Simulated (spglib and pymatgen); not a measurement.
**CdPd in P4/mmm**

Space group P4/mmm (No. 123); a = b = 3.037 Å, c = 3.693 Å, α = β = γ = 90.00°

```
atom  site  symmetry       x       y       z
----  ----  --------  ------  ------  ------
Cd      1a     4/mmm  0.0000  0.0000  0.0000
Pd      1d     4/mmm  0.5000  0.5000  0.5000
```

All Cd atoms are moved by 0.15 Å along [100], the rest is kept.

Give the symmetry of the changed crystal and its independent sites.

Orthorhombic, point group mm2 (order 4, from 16), Pearson symbol oP2. (No energy is implied.) Sites in one of the equivalent settings:

Space group Pmm2 (No. 25); a = 3.037 Å, b = 3.693 Å, c = 3.037 Å, α = 90.00°, β = 90.00°, γ = 90.00°

```csv
atom,site,symmetry,x,y,z
Cd,1a,mm2,0.0000,0.0000,0.0494
Pd,1d,mm2,0.5000,0.5000,0.5000
```

Coordinates from mp-1696 of the Materials Project (computed, not measured). Analysis: spglib and pymatgen, 0.01 Å.
